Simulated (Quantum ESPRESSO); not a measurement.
**Electric field gradients in Cs$_{2}$NaInI$_{6}$**

```
CELL_PARAMETERS angstrom
      0.00000     6.14082     6.14082
      6.14082     0.00000     6.14082
      6.14082     6.14082     0.00000
ATOMIC_POSITIONS crystal
  Cs 0.75000 0.75000 0.75000
  Cs 0.25000 0.25000 0.25000
  Na 0.50000 0.50000 0.50000
  In 0.00000 0.00000 0.00000
  I  0.75964 0.24036 0.24036
  I  0.24036 0.75964 0.75964
  I  0.24036 0.75964 0.24036
  I  0.75964 0.24036 0.75964
  I  0.24036 0.24036 0.75964
  I  0.75964 0.75964 0.24036
```
The cell comes from the Materials Project (a computed structure). It is Cs2NaInI6 in Fm-3m; whether this form has been observed was not checked. Stability against distortions was not tested.

Convention: |Vzz| is the largest principal value, η_Q = (Vxx − Vyy)/Vzz, |C_Q| = |eQVzz/h|. Cores are frozen. I had no test against all-electron runs. Spin–orbit coupling is left out, a limit on I.

Quadrupole moments taken as inputs (sizes, barn, from the tables of PySCF and pymatgen): ¹³³Cs 0.00343, ²³Na 0.104, ¹¹⁵In 0.77, ¹²⁷I 0.696.

Q: What do the calculations give at each independent site (field gradients by a PBE PAW density (pw.x of a modified build of Quantum ESPRESSO, JTH datasets) with the all-electron reconstruction of Petrilli and co-workers, 30 Ha, k-mesh 3×3×3 through Γ)?

A: 
```json
[
 {"site": "Cs (atoms 1, 2)", "site symmetry": "-43m", "Vzz (a.u.)": "0", "η_Q": "–", "∣C_Q∣ (MHz)": "0 (¹³³Cs)"},
 {"site": "Na (atom 3)", "site symmetry": "m-3m", "Vzz (a.u.)": "0", "η_Q": "–", "∣C_Q∣ (MHz)": "0 (²³Na)"},
 {"site": "In (atom 4)", "site symmetry": "m-3m", "Vzz (a.u.)": "0", "η_Q": "–", "∣C_Q∣ (MHz)": "0 (¹¹⁵In)"},
 {"site": "I (atoms 5, 6, 7, 8, 9, 10)", "site symmetry": "4mm", "Vzz (a.u.)": "4.494", "η_Q": "0.00", "∣C_Q∣ (MHz)": "735 (¹²⁷I)"}
]
```
